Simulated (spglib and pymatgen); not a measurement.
Space group P-6m2 (No. 187); a = 4.122 Å, b = 4.122 Å, c = 8.859 Å, α = 90.00°, β = 90.00°, γ = 120.00°

```json
[
 {"atom": "La", "site": "2g", "symmetry": "3m.", "x": "0.0000", "y": "0.0000", "z": "0.2077"},
 {"atom": "Ni", "site": "1c", "symmetry": "-6m2", "x": "0.3333", "y": "0.6667", "z": "0.0000"},
 {"atom": "Ni", "site": "1e", "symmetry": "-6m2", "x": "0.6667", "y": "0.3333", "z": "0.0000"},
 {"atom": "I", "site": "1f", "symmetry": "-6m2", "x": "0.6667", "y": "0.3333", "z": "0.5000"}
]
```

Question: Describe the stacking of atomic layers parallel to (100) and the surface mesh of an ideal cut.

Answer: Surface mesh 4.122 Å × 8.859 Å, angle 90.0°, area 36.52 Å². The stacking repeats (up to a lateral shift) every 3.570 Å. Layers (atoms within 0.1 Å grouped), per mesh:

```json
[
 {"layer": "1", "height (Å)": "0.00", "atoms": "La2", "gap to next (Å)": "1.19"},
 {"layer": "2", "height (Å)": "1.19", "atoms": "Ni", "gap to next (Å)": "1.19"},
 {"layer": "3", "height (Å)": "2.38", "atoms": "I Ni", "gap to next (Å)": "1.19"}
]
```

Structure: Materials Project mp-1070264, relaxed with DFT. Worked out with spglib and pymatgen to 0.01 Å.
